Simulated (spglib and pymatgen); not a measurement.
HfZrW$_{4}$: one structure

An unreduced description of a crystal follows.

```
HfZrW4
1.0
   -2.30864     3.90477     2.89864
    6.09072     7.05105     0.35127
   -0.00849     0.27517    -5.37619
Hf W Zr
2 8 2
Direct
  0.52924   0.80871   0.70043
  0.52924   0.30871   0.20043
  0.15427   0.62122   0.26289
  0.65415   0.62122   0.26289
  0.15427   0.12122   0.76289
  0.15427   0.87116   0.01295
  0.65415   0.12122   0.76289
  0.15427   0.12122   0.26301
  0.15427   0.62122   0.76301
  0.15427   0.37116   0.51295
  0.77924   0.43371   0.82543
  0.77924   0.93371   0.32543
```

Task: Determine the space group and list the independent atoms.

Result: Cubic, point group -43m, Pearson symbol cF24; the primitive cell holds 6 atoms. Sites, in one of the equivalent choices of origin:

Space group F-43m (No. 216); a = 7.6130 Å, b = 7.6130 Å, c = 7.6130 Å, α = 90.00°, β = 90.00°, γ = 90.00°

```tsv
atom	site	symmetry	x	y	z
Zr	4a	-43m	0.0000	0.0000	0.0000
Hf	4d	-43m	0.7500	0.7500	0.7500
W	16e	.3m	0.3750	0.3750	0.3750
```

Structure: Materials Project mp-1224067, relaxed with DFT. Worked out with spglib and pymatgen to 0.01 Å.
